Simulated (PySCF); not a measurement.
Gas-phase reaction: 2 SiOCl2 → 2 Si + 4 Cl + O2

Method: PySCF energies (xtb for GFN2) plus ideal-gas RRHO corrections (1 bar). † marks an energy on the PBE0/def2-TZVP geometry and frequencies; other levels use their own. MP2 freezes the core. Open shells (unrestricted): Si (multiplicity 3, electronic degeneracy 9), Cl (multiplicity 2, electronic degeneracy 6), O2 (multiplicity 3); the rest are closed-shell singlets. GFN2 has no spin-polarisation term. Spin-orbit splitting is ignored; it lowers the true energy and changes the entropy of Si, Cl. B3LYP is the form with VWN-RPA correlation. SiOCl2: computed as isolated molecules; such fragments, hydroxides, amides, oligomers or adducts are transient or little studied in the gas. MP2 isn't extrapolated to the basis-set limit; its ΔH°(298 K) is 2117.4 kJ in def2-SVP and 2369.1 kJ in def2-TZVPP. The harmonic model lacks anharmonicity and excited electronic states, which grow with temperature; levels with a mode under 35 cm⁻¹ are left out.

ΔH° and ΔS° at 298 K: B3LYP/def2-TZVP† 2194 kJ, 612 J/K; GFN2-xTB 2829 kJ, 604 J/K; HF/def2-TZVP† 1669 kJ, 612 J/K; M06-2X/def2-TZVP† 2303 kJ, 612 J/K; MP2/def2-SVP† 2117 kJ, 612 J/K; PBE0/def2-QZVP† 2253 kJ, 612 J/K.

Question: With the heat capacities included, give log10 K (1 bar) at 800, 1200, 1600, 2000, 2500 K from B3LYP/def2-TZVP†, GFN2-xTB, HF/def2-TZVP†, M06-2X/def2-TZVP†, MP2/def2-SVP†, PBE0/def2-QZVP†.

Answer: 
```
T (K)  B3LYP/def2-TZVP†  GFN2-xTB  HF/def2-TZVP†  M06-2X/def2-TZVP†  MP2/def2-SVP†  PBE0/def2-QZVP†
-----  ----------------  --------  -------------  -----------------  -------------  ---------------
800              -111.0    -152.9          -76.7             -118.2         -106.0           -114.9
1200              -63.2     -91.3          -40.3              -67.9          -59.9            -65.8
1600              -39.3     -60.4          -22.1              -42.8          -36.8            -41.2
2000              -24.9     -41.9          -11.2              -27.8          -22.9            -26.5
2500              -13.5     -27.2           -2.5              -15.7          -11.9            -14.7
```
